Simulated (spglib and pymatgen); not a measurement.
```cif
data_Bi4La8
_chemical_formula_sum 'La8 Bi4'
_space_group_name_H-M_alt 'I4/mmm'
_space_group_IT_number 139
_space_group_name_Hall '-I 4 2'
_cell_length_a 4.70008
_cell_length_b 4.70008
_cell_length_c 18.74786
_cell_angle_alpha 90.000
_cell_angle_beta 90.000
_cell_angle_gamma 90.000
loop_
_atom_site_label
_atom_site_type_symbol
_atom_site_symmetry_multiplicity
_atom_site_Wyckoff_symbol
_atom_site_fract_x
_atom_site_fract_y
_atom_site_fract_z
_atom_site_occupancy
La1 La 4 c 0.00000 0.50000 0.00000 1
La2 La 4 e 0.00000 0.00000 0.31924 1
Bi1 Bi 4 e 0.00000 0.00000 0.13690 1
```

Problem. What layers does a cut along (001) meet, and what is the surface unit cell?

Solution. Surface mesh 4.700 Å × 4.700 Å, angle 90.0°, area 22.09 Å². The stacking repeats (up to a lateral shift) every 9.374 Å. Layers (atoms within 0.1 Å grouped), per mesh:

```csv
layer,height (Å),atoms,gap to next (Å)
1,0.00,La,0.82
2,0.82,Bi,2.57
3,3.39,La2,2.57
4,5.96,Bi,0.82
5,6.78,La,2.60
```

Structure: Materials Project mp-1077063, relaxed with DFT. (spglib and pymatgen; tolerance 0.01 Å.)
